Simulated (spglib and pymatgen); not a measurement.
```cif
data_Mn4O16V4
_chemical_formula_sum 'Mn4 V4 O16'
_space_group_name_H-M_alt 'Cmcm'
_space_group_IT_number 63
_space_group_name_Hall '-C 2c 2'
_cell_length_a 5.67609
_cell_length_b 8.30307
_cell_length_c 6.45703
_cell_angle_alpha 90.000
_cell_angle_beta 90.000
_cell_angle_gamma 90.000
loop_
_space_group_symop_operation_xyz
  'x, y, z'
  '-x, -y, -z'
  '-x, -y, z+1/2'
  'x, y, -z+1/2'
  'x, -y, -z'
  '-x, y, z'
  '-x, y, -z+1/2'
  'x, -y, z+1/2'
  'x+1/2, y+1/2, z'
  '-x+1/2, -y+1/2, -z'
  '-x+1/2, -y+1/2, z+1/2'
  'x+1/2, y+1/2, -z+1/2'
  'x+1/2, -y+1/2, -z'
  '-x+1/2, y+1/2, z'
  '-x+1/2, y+1/2, -z+1/2'
  'x+1/2, -y+1/2, z+1/2'
loop_
_atom_site_label
_atom_site_type_symbol
_atom_site_symmetry_multiplicity
_atom_site_Wyckoff_symbol
_atom_site_fract_x
_atom_site_fract_y
_atom_site_fract_z
_atom_site_occupancy
Mn1 Mn 4 a 0.00000 0.00000 0.00000 1
V1 V 4 c 0.00000 0.64857 0.25000 1
O1 O 8 f 0.00000 0.22763 0.53706 1
O2 O 8 g 0.24168 0.02698 0.25000 1
```

Problem. Decompose the zone-centre vibrations into irreducible representations and say which are IR or Raman active.

Solution. Point group mmm, 12 atoms in the primitive cell, 36 modes. Γ = 5Ag + 4B1g + 2B2g + 4B3g + 3Au + 6B1u + 7B2u + 5B3u. Acoustic: B1u + B2u + B3u. IR active: 5B1u + 6B2u + 4B3u. Raman active: 5Ag + 4B1g + 2B2g + 4B3g. Silent: 3Au. (Labels as in phonopy's character tables, standard setting.)

Structure: Materials Project mp-25321, relaxed with DFT. By spglib and pymatgen, symprec 0.01 Å.
